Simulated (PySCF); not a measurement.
Gas-phase reaction: 2 CCl₄ + 3 H₂ → 2 CH₃Cl + 6 Cl

Energies from PySCF, thermal terms from the rigid-rotor harmonic-oscillator model, ideal gas at 1 bar. The comparison is the NASA 1993 polynomial table, which mixes measured and estimated data. † marks an energy on the PBE0/def2-TZVP geometry and frequencies; other levels use their own. MP2 and CCSD(T) freeze the core. 6-31G* has spherical d functions here. Open shells (unrestricted): Cl (multiplicity 2); the rest are closed-shell singlets. Spin-orbit splitting is ignored; it lowers the true energy and changes the entropy of Cl. B3LYP is the form with VWN-RPA correlation. MP2 isn't extrapolated to the basis-set limit. CCSD(T) isn't extrapolated to the basis-set limit.

| level | ΔH°(298 K), kJ |
|---|---|
| table | 755.4 |
| B3LYP/def2-TZVP† | ___ |
| CCSD(T)/def2-SVP† | 573.9 |
| CCSD(T)/def2-TZVPP† | ___ |
| HF/6-31G* | ___ |
| MP2/def2-SVP† | ___ |
| LDA/def2-TZVP† | 1111.1 |
| ωB97M-V/def2-TZVP† | 780.4 |
| ωB97X-V/def2-TZVP† | 753.9 |

Task: Some entries are withheld; supply them.

Result: 
- B3LYP/def2-TZVP†, ΔH°(298 K), kJ: 649.3
- CCSD(T)/def2-TZVPP†, ΔH°(298 K), kJ: 685.3
- HF/6-31G*, ΔH°(298 K), kJ: 57.9
- MP2/def2-SVP†, ΔH°(298 K), kJ: 656.0
